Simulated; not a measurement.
Molecule: C₂H₂ClF₃ (charge 0, singlet). 
Coordinates optimised at B3LYP-D3(BJ)/def2-TZVP:
```
C
F 1 1.3404
F 1 1.3404 2 107.98
F 1 1.3512 2 107.61 3 -115.90
C 1 1.5161 2 112.41 3 124.57
H 5 1.0865 1 108.64 2 59.01
H 5 1.0865 6 110.20 1 -118.91
Cl 5 1.7801 6 108.69 7 -119.02
```
Charge 0, spin multiplicity 1.

CCSD(T) with the program in growing basis sets, 38 correlated electrons. Correlated levels leave the core frozen unless marked. Open shells are spin-unrestricted. Spin-orbit coupling is left out. No relativistic terms. Costs are ratios of core time to the smallest set, on shared machines of one kind, and rough; they hold the program's checks for lower states.

| basis | functions | cost over smallest | E(corr) (Eh) | electronic atomisation energy (kcal/mol) |
|---|---|---|---|---|
| aug-cc-pV(D+d)Z | 165 | 1× | -1.1005 | 681.9 |
| aug-cc-pV(T+d)Z | 331 | 10× | ? | ? |

Question: What does the step to aug-cc-pV(T+d)Z buy, and how does its cost grow by formal scaling?

Answer: Formally CCSD grows as o²v⁴ and (T) as o³v⁴; with o = 19 and v going from 136 to 302 both grow 24-fold in the last step, while integrals and the mean field grow more slowly. That step adds 268.5 mEh of correlation energy and 35.9 kcal/mol to the atomisation energy. Row: E(corr) (Eh) -1.3690, electronic atomisation energy (kcal/mol) 717.8.
